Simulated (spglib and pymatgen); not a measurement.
# La3FeO6: a form to analyse

```
CELL_PARAMETERS angstrom
      4.69276    -5.90423     0.00000
      4.69276     5.90423     0.00000
      0.00000     0.00000     5.69667
ATOMIC_POSITIONS crystal
  La 0.41336 0.19952 0.53560
  La 0.58664 0.80048 0.03560
  La 0.80048 0.58664 0.53560
  La 0.19952 0.41336 0.03560
  La 0.10544 0.89456 0.07285
  La 0.89456 0.10544 0.57285
  Fe 0.30802 0.69198 0.50018
  Fe 0.69198 0.30802 0.00018
  O  0.17084 0.14792 0.80172
  O  0.82916 0.85208 0.30172
  O  0.85208 0.82916 0.80172
  O  0.14792 0.17084 0.30172
  O  0.60818 0.08788 0.83294
  O  0.39182 0.91212 0.33294
  O  0.91212 0.39182 0.83294
  O  0.08788 0.60818 0.33294
  O  0.54499 0.45501 0.86872
  O  0.45501 0.54499 0.36872
  O  0.28531 0.71469 0.82785
  O  0.71469 0.28531 0.32785
```

Question: Give the reciprocal lattice vectors (with 2π) and the volume of the Brillouin zone.

Answer: rows in 1/Å:
```
 0.6695  -0.5321   0.0000
 0.6695   0.5321   0.0000
 0.0000   0.0000   1.1030
```

Zone volume 0.7858 Å⁻³.

Question: How many irreducible k-points remain of a Γ-centred 5×5×6 mesh, with time reversal?

Answer: 36 of 150.

Coordinates from mp-1180667 of the Materials Project (computed, not measured). By spglib and pymatgen, symprec 0.01 Å.
